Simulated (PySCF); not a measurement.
Gas-phase reaction: 2 BH₂F + 2 BH ⇌ BF₂ + 3 BH₂

Computed with PySCF and rigid-rotor harmonic-oscillator thermochemistry at 1 bar. † marks an energy on the PBE0/def2-TZVP geometry and frequencies; other levels use their own. Open shells (unrestricted): BF₂ (multiplicity 2), BH₂ (multiplicity 2); the rest are closed-shell singlets. BH₂F: computed as isolated molecules; such fragments, hydroxides, amides, oligomers or adducts are transient or little studied in the gas.

BLYP/def2-TZVP† gives ΔH°(298 K) = 152 kJ.

### Question
What do PBE/def2-TZVP†, PBE0/def2-TZVP, PBE0/def2-QZVP† give?

### Answer
PBE/def2-TZVP†: 119 kJ; PBE0/def2-TZVP: 113 kJ; PBE0/def2-QZVP†: 112 kJ. For scale, ΔH°(298 K) is 152 kJ at this level, 206 kJ at ωB97M-V/def2-TZVP†, and runs from 32 to 232 kJ over the 20 levels computed.
